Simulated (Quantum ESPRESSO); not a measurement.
**A self-consistent single point of TiAl (P1, 2 atoms in the cell) with Quantum ESPRESSO**

Computed with PBE, GBRV 1.5 ultrasoft (PBE) pseudopotentials (plane waves; Quantum ESPRESSO).

This input was run:

```fortran
&CONTROL
  calculation = 'scf'
  prefix = 'TiAl'
  outdir = './tmp'
  pseudo_dir = './'
  tprnfor = .true.
  tstress = .true.
/
&SYSTEM
  ibrav = 0
  celldm(1) = 5.311547705
  nat = 2
  ntyp = 2
  ecutwfc = 50
  ecutrho = 400
  occupations = 'smearing'
  smearing = 'fd'
  degauss = 0.0073499
/
&ELECTRONS
  conv_thr = 1.0d-10
/
ATOMIC_SPECIES
Ti    47.8670  ti_pbe_v1.4.uspp.F.UPF
Al    26.9815  al_pbe_v1.uspp.F.UPF
CELL_PARAMETERS {alat}
   1.000000000     0.000000000     0.000000000
   0.000000000     1.000000000     0.000000000
   0.000000000     0.000000000     1.446738415
ATOMIC_POSITIONS {angstrom}
Ti    1.421323196    1.402432145    2.023129345
Al   -0.015948196    0.002942855    0.010080655
K_POINTS {automatic}
8 8 6  1 1 1
```

The program printed (abridged):

```
     G-vector sticks info
     --------------------
     sticks:   dense  smooth     PW     G-vecs:    dense   smooth      PW
     Sum         885     437    137                29261    10343    1819

     bravais-lattice index     =            0
     lattice parameter (alat)  =       5.3115  a.u.
     unit-cell volume          =     216.7970 (a.u.)^3
     number of atoms/cell      =            2
     number of atomic types    =            2
     number of electrons       =        15.00
     number of Kohn-Sham states=           12
     kinetic-energy cutoff     =      50.0000  Ry
     charge density cutoff     =     400.0000  Ry
     scf convergence threshold =      1.0E-10
     mixing beta               =       0.7000
     number of iterations used =            8  plain     mixing
     Exchange-correlation= SLA  PW   PBE  PBE
                           (   1   4   3   4   0   0   0)

     crystal axes: (cart. coord. in units of alat)
               a(1) = (   1.000000   0.000000   0.000000 )
               a(2) = (   0.000000   1.000000   0.000000 )
               a(3) = (   0.000000   0.000000   1.446738 )

     reciprocal axes: (cart. coord. in units 2 pi/alat)
               b(1) = (  1.000000  0.000000  0.000000 )
               b(2) = (  0.000000  1.000000  0.000000 )
               b(3) = (  0.000000  0.000000  0.691210 )

     ./ti_pbe_v1.4.uspp.F.UPF
     Pseudo is Ultrasoft + core correction, Zval = 12.0
     Using radial grid of  851 points,  6 beta functions with:
     Q(r) pseudized with  6 coefficients,  rinner =    1.000   1.000   1.000
                                                       1.000   1.000

     ./al_pbe_v1.uspp.F.UPF
     Pseudo is Ultrasoft + core correction, Zval =  3.0
     Using radial grid of  893 points,  3 beta functions with:
     Q(r) pseudized with  8 coefficients,  rinner =    0.900   0.900   0.900
                                                       0.900   0.900

     atomic species   valence    mass     pseudopotential
     Ti               12.00    47.86700     Ti( 1.00)
     Al                3.00    26.98150     Al( 1.00)

     No symmetry found

   Cartesian axes

     site n.     atom                  positions (alat units)
         1        Ti     tau(   1) = (   0.5056740   0.4989530   0.7197827  )
         2        Al     tau(   2) = (  -0.0056740   0.0010470   0.0035865  )

     number of k points=   192  Fermi-Dirac smearing, width (Ry)=  0.0073

     Number of k-points >= 100: set verbosity='high' to print them.

     Dense  grid:    29261 G-vectors     FFT dimensions: (  36,  36,  50)

     Smooth grid:    10343 G-vectors     FFT dimensions: (  24,  24,  36)

     Initial potential from superposition of free atoms

     starting charge      13.9975, renormalised to      15.0000

     negative rho (up, down):  1.294E-03 0.000E+00

     Self-consistent Calculation

     iteration #  1     ecut=    50.00 Ry     beta= 0.70
     Davidson diagonalization with overlap
     ethr =  1.00E-02,  avg # of iterations =  3.7

     negative rho (up, down):  1.537E-03 0.000E+00

     total energy              =    -125.76690745 Ry
     estimated scf accuracy    <       0.50203034 Ry

     iteration #  2     ecut=    50.00 Ry     beta= 0.70
     Davidson diagonalization with overlap
     ethr =  3.35E-03,  avg # of iterations =  3.6

     negative rho (up, down):  7.377E-04 0.000E+00

     total energy              =    -125.58999514 Ry
     estimated scf accuracy    <       2.21123567 Ry

     iteration #  3     ecut=    50.00 Ry     beta= 0.70
     Davidson diagonalization with overlap
     ethr =  3.35E-03,  avg # of iterations =  3.1

     negative rho (up, down):  6.728E-04 0.000E+00

     total energy              =    -126.01622256 Ry
     estimated scf accuracy    <       0.04073852 Ry

   [... 5 blocks of this kind left out ...]

     iteration #  9     ecut=    50.00 Ry     beta= 0.70
     Davidson diagonalization with overlap
     ethr =  6.87E-11,  avg # of iterations =  3.7

     negative rho (up, down):  6.781E-04 0.000E+00

     total energy              =    -126.02061460 Ry
     estimated scf accuracy    <          6.5E-09 Ry

     iteration # 10     ecut=    50.00 Ry     beta= 0.70
     Davidson diagonalization with overlap
     ethr =  4.33E-11,  avg # of iterations =  2.0

     negative rho (up, down):  6.781E-04 0.000E+00

     End of self-consistent calculation

     Number of k-points >= 100: set verbosity='high' to print the bands.

     the Fermi energy is    11.1512 ev

!    total energy              =    -126.02061460 Ry
     estimated scf accuracy    <          9.2E-11 Ry
     smearing contrib. (-TS)   =      -0.00406173 Ry
     internal energy E=F+TS    =    -126.01655287 Ry

     The total energy is F=E-TS. E is the sum of the following terms:
     one-electron contribution =     -57.17738631 Ry
     hartree contribution      =      33.55497892 Ry
     xc contribution           =     -22.42283739 Ry
     ewald contribution        =     -79.97130808 Ry

     convergence has been achieved in  10 iterations

     negative rho (up, down):  6.781E-04 0.000E+00

     Forces acting on atoms (cartesian axes, Ry/au):

     atom    1 type  1   force =    -0.00551940    0.00102026    0.00473089
     atom    2 type  2   force =     0.00551940   -0.00102026   -0.00473089

     Total force =     0.010381     Total SCF correction =     0.000001

     negative rho (up, down):  6.781E-04 0.000E+00
          total   stress  (Ry/bohr**3)                   (kbar)     P=       12.32
   0.00006926  -0.00000043  -0.00000371           10.19       -0.06       -0.55
  -0.00000043   0.00007023   0.00000068           -0.06       10.33        0.10
  -0.00000371   0.00000068   0.00011168           -0.55        0.10       16.43

   JOB DONE.
```

The run converged in 10 iterations.

The starting cell comes from a database of computed structures (which also holds hypothetical and non-ambient phases and stackings), without a prior relaxation at this level. Its atoms were displaced at random from the sites of space group no. 123. Spin polarisation is off.

Cost on one core of a shared machine: roughly 30 s.
